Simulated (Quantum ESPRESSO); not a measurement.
# Quantum ESPRESSO run on Al3Sc (P4mm, 4 atoms in the cell): self-consistent single point

Method of the run: PBE, PseudoDojo standard norm-conserving (PBE) pseudopotentials (plane waves; Quantum ESPRESSO 7.5).

Input as run:

```fortran
&CONTROL
  calculation = 'scf'
  prefix = 'scf'
  outdir = './work'
  pseudo_dir = './'
  tprnfor = .true.
  tstress = .true.
/
&SYSTEM
  ibrav = 6
  A = 4.0877000000
  C = 4.0877000000
  nat = 4
  ntyp = 2
  ecutwfc = 80
  occupations = 'smearing'
  smearing = 'fermi-dirac'
  degauss = 0.0073499
/
&ELECTRONS
  conv_thr = 1e-10
/
ATOMIC_SPECIES
Sc    44.9559  Sc.upf
Al    26.9815  Al.upf
ATOMIC_POSITIONS {crystal}
Sc    0.0000000000    0.0000000000    0.0122320000
Al    0.0000000000    0.5000000000    0.5000000000
Al    0.5000000000    0.0000000000    0.5000000000
Al    0.5000000000    0.5000000000    0.0000000000
K_POINTS {automatic}
5 5 5  0 0 0
```

The program printed (abridged):

```
     G-vector sticks info
     --------------------
     sticks:   dense  smooth     PW     G-vecs:    dense   smooth      PW
     Sum        1513    1513    429                44395    44395    6667

     bravais-lattice index     =            6
     lattice parameter (alat)  =       7.7246  a.u.
     unit-cell volume          =     460.9286 (a.u.)^3
     number of atoms/cell      =            4
     number of atomic types    =            2
     number of electrons       =        20.00
     number of Kohn-Sham states=           14
     kinetic-energy cutoff     =      80.0000  Ry
     charge density cutoff     =     320.0000  Ry
     scf convergence threshold =      1.0E-10
     mixing beta               =       0.7000
     number of iterations used =            8  plain     mixing
     Exchange-correlation= PBE
                           (   1   4   3   4   0   0   0)

     crystal axes: (cart. coord. in units of alat)
               a(1) = (   1.000000   0.000000   0.000000 )
               a(2) = (   0.000000   1.000000   0.000000 )
               a(3) = (   0.000000   0.000000   1.000000 )

     reciprocal axes: (cart. coord. in units 2 pi/alat)
               b(1) = (  1.000000  0.000000  0.000000 )
               b(2) = (  0.000000  1.000000  0.000000 )
               b(3) = (  0.000000  0.000000  1.000000 )

     ./Sc.upf
     Pseudo is Norm-conserving + core correction, Zval = 11.0
     Using radial grid of 1662 points,  6 beta functions with:

     ./Al.upf
     Pseudo is Norm-conserving + core correction, Zval =  3.0
     Using radial grid of 1876 points,  6 beta functions with:

     atomic species   valence    mass     pseudopotential
     Sc               11.00    44.95590     Sc( 1.00)
     Al                3.00    26.98150     Al( 1.00)

      8 Sym. Ops. (no inversion) found

   Cartesian axes

     site n.     atom                  positions (alat units)
         1        Sc     tau(   1) = (   0.0000000   0.0000000   0.0122320  )
         2        Al     tau(   2) = (   0.0000000   0.5000000   0.5000000  )
         3        Al     tau(   3) = (   0.5000000   0.0000000   0.5000000  )
         4        Al     tau(   4) = (   0.5000000   0.5000000   0.0000000  )

     number of k points=    18  Fermi-Dirac smearing, width (Ry)=  0.0073
                       cart. coord. in units 2pi/alat
        k(    1) = (   0.0000000   0.0000000   0.0000000), wk =   0.0160000
        k(    2) = (   0.0000000   0.0000000   0.2000000), wk =   0.0320000
        k(    3) = (   0.0000000   0.0000000   0.4000000), wk =   0.0320000
   [... 15 lines left out ...]

     Dense  grid:    44395 G-vectors     FFT dimensions: (  45,  45,  45)

     Initial potential from superposition of free atoms

     starting charge      19.9900, renormalised to      20.0000

     Self-consistent Calculation

     iteration #  1     ecut=    80.00 Ry     beta= 0.70
     Davidson diagonalization with overlap
     ethr =  1.00E-02,  avg # of iterations =  2.3

     Threshold (ethr) on eigenvalues was too large:
     Diagonalizing with lowered threshold

     Davidson diagonalization with overlap
     ethr =  2.32E-04,  avg # of iterations =  6.5

     total energy              =    -110.82127945 Ry
     estimated scf accuracy    <       0.03739673 Ry

     iteration #  2     ecut=    80.00 Ry     beta= 0.70
     Davidson diagonalization with overlap
     ethr =  1.87E-04,  avg # of iterations =  6.4

     total energy              =    -110.82290565 Ry
     estimated scf accuracy    <       0.02708340 Ry

     iteration #  3     ecut=    80.00 Ry     beta= 0.70
     Davidson diagonalization with overlap
     ethr =  1.35E-04,  avg # of iterations =  4.3

     total energy              =    -110.82960638 Ry
     estimated scf accuracy    <       0.00192864 Ry

   [... 8 blocks of this kind left out ...]

     iteration # 12     ecut=    80.00 Ry     beta= 0.70
     Davidson diagonalization with overlap
     ethr =  9.69E-11,  avg # of iterations =  3.9

     total energy              =    -110.82995545 Ry
     estimated scf accuracy    <          5.7E-09 Ry

     iteration # 13     ecut=    80.00 Ry     beta= 0.70
     Davidson diagonalization with overlap
     ethr =  2.85E-11,  avg # of iterations =  5.2

     End of self-consistent calculation

          k = 0.0000 0.0000 0.0000 (  5497 PWs)   bands (ev):

   -39.7877 -18.4865 -18.4865 -18.4865  -0.7919   6.6003   6.6009   7.4155
     7.4155   7.4211  10.5147  10.5156  10.5156  10.5160

          k = 0.0000 0.0000 0.2000 (  5566 PWs)   bands (ev):

   -39.7872 -18.4977 -18.4857 -18.4857  -0.4264   4.6758   6.8827   7.4553
     7.4553   8.5818  10.3493  10.3493  10.6224  11.6859

   [... 16 blocks of this kind left out ...]

     the Fermi energy is     9.3052 ev

!    total energy              =    -110.82995545 Ry
     estimated scf accuracy    <          6.4E-11 Ry
     smearing contrib. (-TS)   =      -0.00291208 Ry
     internal energy E=F+TS    =    -110.82704337 Ry

     The total energy is F=E-TS. E is the sum of the following terms:
     one-electron contribution =     -43.12952605 Ry
     hartree contribution      =      28.52173343 Ry
     xc contribution           =     -22.86257649 Ry
     ewald contribution        =     -73.35667426 Ry

     convergence has been achieved in  13 iterations

     Forces acting on atoms (cartesian axes, Ry/au):

     atom    1 type  1   force =     0.00000000    0.00000000   -0.01915686
     atom    2 type  2   force =     0.00000000    0.00000000    0.00889307
     atom    3 type  2   force =     0.00000000    0.00000000    0.00889307
     atom    4 type  2   force =     0.00000000    0.00000000    0.00137072

     Total force =     0.022957     Total SCF correction =     0.000001

          total   stress  (Ry/bohr**3)                   (kbar)     P=       10.07
   0.00006828   0.00000000   0.00000000           10.04        0.00        0.00
   0.00000000   0.00006828   0.00000000            0.00       10.04        0.00
   0.00000000   0.00000000   0.00006884            0.00        0.00       10.13

   JOB DONE.
```

The run converged in 13 iterations.

The starting cell has typed, rounded lattice constants, without a prior relaxation at this level. Its lattice was rescaled by up to half a per cent. One atom was moved a little off its site on purpose.

Cost on one core of a shared machine: roughly 30 s.
